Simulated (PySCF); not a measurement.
Gas-phase reaction: 2 Ge(CH3)4 + 3 F2 → 2 GeF3 + 4 C2H6

Energies from PySCF, thermal terms from the rigid-rotor harmonic-oscillator model, ideal gas at 1 bar. † marks an energy on the PBE0/def2-TZVP geometry and frequencies; other levels use their own. MP2 and CCSD(T) freeze the core. Open shells (unrestricted): GeF3 (multiplicity 2); the rest are closed-shell singlets. Ge: all electrons, no relativistic terms. GeF3: computed as isolated molecules; such fragments, hydroxides, amides, oligomers or adducts are transient or little studied in the gas. MP2 isn't extrapolated to the basis-set limit; its ΔH°(298 K) is -1687.5 kJ in def2-SVP and -1643.0 kJ in def2-TZVPP. CCSD(T) isn't extrapolated to the basis-set limit. The harmonic model lacks anharmonicity and excited electronic states, which grow with temperature; levels with a mode under 35 cm⁻¹ are left out. Internal rotation in Ge(CH3)4, C2H6 is treated as a harmonic vibration of one conformer, which makes the entropy rough.

ΔH° and ΔS° at 298 K: BLYP/def2-TZVP† -1618 kJ, 149 J/K; CCSD(T)/def2-SVP† -1605 kJ, 149 J/K; MP2/def2-SVP† -1688 kJ, 149 J/K; PBE/def2-SVP -1542 kJ, 148 J/K.

### Question
With the heat capacities included, give log10 K (1 bar) at 600, 800, 1000, 1400, 1600 K from BLYP/def2-TZVP†, CCSD(T)/def2-SVP†, MP2/def2-SVP†, PBE/def2-SVP.

### Answer
```csv
T (K),BLYP/def2-TZVP†,CCSD(T)/def2-SVP†,MP2/def2-SVP†,PBE/def2-SVP
600,148.0,146.8,154.1,141.4
800,112.3,111.4,116.8,107.3
1000,90.7,90.0,94.4,86.7
1400,65.9,65.4,68.5,63.0
1600,58.1,57.7,60.4,55.6
```
